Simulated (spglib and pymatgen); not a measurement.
```cif
data_Hg3
_chemical_formula_sum 'Hg3'
_space_group_name_H-M_alt 'P-1'
_space_group_IT_number 2
_space_group_name_Hall '-P 1'
_cell_length_a 3.32056
_cell_length_b 3.41025
_cell_length_c 8.29549
_cell_angle_alpha 95.858
_cell_angle_beta 96.634
_cell_angle_gamma 115.574
loop_
_atom_site_label
_atom_site_type_symbol
_atom_site_symmetry_multiplicity
_atom_site_Wyckoff_symbol
_atom_site_fract_x
_atom_site_fract_y
_atom_site_fract_z
_atom_site_occupancy
Hg1 Hg 2 i 0.41393 0.25858 0.66474 1
Hg2 Hg 1 a 0.00000 0.00000 0.00000 1
```

Problem. Compute the powder pattern for Cu Kα radiation (λ = 1.54184 Å).

Solution. Simulated powder pattern, Cu Kα, λ = 1.54184 Å (kinematic, ideal powder, no thermal factors, no anomalous dispersion; the 30 strongest lines at most, above 1 %, up to 2θ = 90°):

```json
[
 {"2θ (°)": "29.46", "I/Imax (%)": "12", "hkl": "(010)"},
 {"2θ (°)": "30.37", "I/Imax (%)": "14", "hkl": "(-1 0 1)"},
 {"2θ (°)": "31.43", "I/Imax (%)": "57", "hkl": "(1 -1 0)"},
 {"2θ (°)": "33.09", "I/Imax (%)": "100", "hkl": "(003)"},
 {"2θ (°)": "33.23", "I/Imax (%)": "11", "hkl": "(-1 1 1)"},
 {"2θ (°)": "33.25", "I/Imax (%)": "84", "hkl": "(011)"},
 {"2θ (°)": "33.49", "I/Imax (%)": "37", "hkl": "(1 -1 1)"},
 {"2θ (°)": "33.77", "I/Imax (%)": "83", "hkl": "(0 -1 2)"},
 {"2θ (°)": "34.16", "I/Imax (%)": "78", "hkl": "(101)"},
 {"2θ (°)": "34.27", "I/Imax (%)": "75", "hkl": "(-1 0 2)"},
 {"2θ (°)": "38.40", "I/Imax (%)": "28", "hkl": "(-1 1 2)"},
 {"2θ (°)": "45.98", "I/Imax (%)": "19", "hkl": "(-1 1 3)"},
 {"2θ (°)": "46.59", "I/Imax (%)": "21", "hkl": "(1 -1 3)"},
 {"2θ (°)": "50.92", "I/Imax (%)": "30", "hkl": "(1 1 -1)"},
 {"2θ (°)": "54.22", "I/Imax (%)": "19", "hkl": "(1 -2 0)"},
 {"2θ (°)": "55.73", "I/Imax (%)": "18", "hkl": "(-2 1 1)"},
 {"2θ (°)": "58.88", "I/Imax (%)": "17", "hkl": "(014)"},
 {"2θ (°)": "59.73", "I/Imax (%)": "16", "hkl": "(104)"},
 {"2θ (°)": "59.87", "I/Imax (%)": "17", "hkl": "(0 -1 5)"},
 {"2θ (°)": "59.94", "I/Imax (%)": "15", "hkl": "(-1 0 5)"},
 {"2θ (°)": "60.17", "I/Imax (%)": "10", "hkl": "(0 -2 1)"},
 {"2θ (°)": "61.69", "I/Imax (%)": "17", "hkl": "(112)"},
 {"2θ (°)": "62.12", "I/Imax (%)": "12", "hkl": "(1 -2 3)"},
 {"2θ (°)": "62.47", "I/Imax (%)": "17", "hkl": "(1 1 -4)"},
 {"2θ (°)": "63.12", "I/Imax (%)": "12", "hkl": "(2 -1 2)"},
 {"2θ (°)": "66.90", "I/Imax (%)": "13", "hkl": "(2 -2 1)"},
 {"2θ (°)": "67.84", "I/Imax (%)": "10", "hkl": "(-1 2 3)"},
 {"2θ (°)": "69.45", "I/Imax (%)": "12", "hkl": "(006)"},
 {"2θ (°)": "69.54", "I/Imax (%)": "9.8", "hkl": "(-2 1 4)"},
 {"2θ (°)": "69.75", "I/Imax (%)": "12", "hkl": "(-2 2 2)"}
]
```

Coordinates from mp-569360 of the Materials Project (computed, not measured). Worked out with spglib and pymatgen to 0.01 Å.
